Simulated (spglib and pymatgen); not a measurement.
# TbNiSb2 structure problem

```cif
data_Ni2Sb4Tb2
_chemical_formula_sum 'Tb2 Ni2 Sb4'
_space_group_name_H-M_alt 'P4/nmm :1'
_space_group_IT_number 129
_space_group_name_Hall 'P 4ab 2ab -1ab'
_cell_length_a 4.38316
_cell_length_b 4.38316
_cell_length_c 9.32994
_cell_angle_alpha 90.000
_cell_angle_beta 90.000
_cell_angle_gamma 90.000
loop_
_space_group_symop_operation_xyz
  'x, y, z'
  '-y+1/2, x+1/2, z'
  '-x, -y, z'
  'y+1/2, -x+1/2, z'
  'x+1/2, -y+1/2, -z'
  '-y, -x, -z'
  '-x+1/2, y+1/2, -z'
  'y, x, -z'
  '-x+1/2, -y+1/2, -z'
  'y, -x, -z'
  'x+1/2, y+1/2, -z'
  '-y, x, -z'
  '-x, y, z'
  'y+1/2, x+1/2, z'
  'x, -y, z'
  '-y+1/2, -x+1/2, z'
loop_
_atom_site_label
_atom_site_type_symbol
_atom_site_symmetry_multiplicity
_atom_site_Wyckoff_symbol
_atom_site_fract_x
_atom_site_fract_y
_atom_site_fract_z
_atom_site_occupancy
Tb1 Tb 2 c 0.50000 0.00000 0.25948 1
Ni1 Ni 2 b 0.50000 0.50000 0.50000 1
Sb1 Sb 2 a 0.00000 0.00000 0.00000 1
Sb2 Sb 2 c 0.00000 0.50000 0.35980 1
```

**Question.** List the strongest reflections for neutron radiation (λ = 1.5401 Å).

**Answer.** Simulated powder pattern, neutron, λ = 1.5401 Å (kinematic, ideal powder, no thermal factors, coherent scattering alone; the 30 strongest lines at most, above 1 %, up to 2θ = 90°):

```csv
2θ (°),I/Imax (%),hkl
9.47,40,(001)
19.00,7.5,(002)
27.90,5.4,(102)
34.71,100,(112)
35.35,16,(103)
38.55,11,(004)
41.07,15,(113)
41.14,52,(200)
42.31,9.0,(201)
45.69,5.8,(202)
48.81,18,(114)
53.30,12,(105)
55.34,15,(213)
57.65,23,(204)
59.59,28,(220)
60.49,5.0,(221)
67.29,22,(116)
69.47,17,(215)
70.84,62,(312)
71.23,5.2,(303)
73.25,16,(224)
74.77,7.1,(206)
74.92,12,(313)
78.41,4.9,(216)
80.52,17,(314)
82.64,7.7,(008)
84.04,6.6,(305)
85.70,8.4,(323)
89.10,5.9,(226)
89.29,17,(400)
```

The structure is the DFT-relaxed one (GGA, GGA+U or r2SCAN) of Materials Project entry mp-1079028. Analysis: spglib and pymatgen, 0.01 Å.
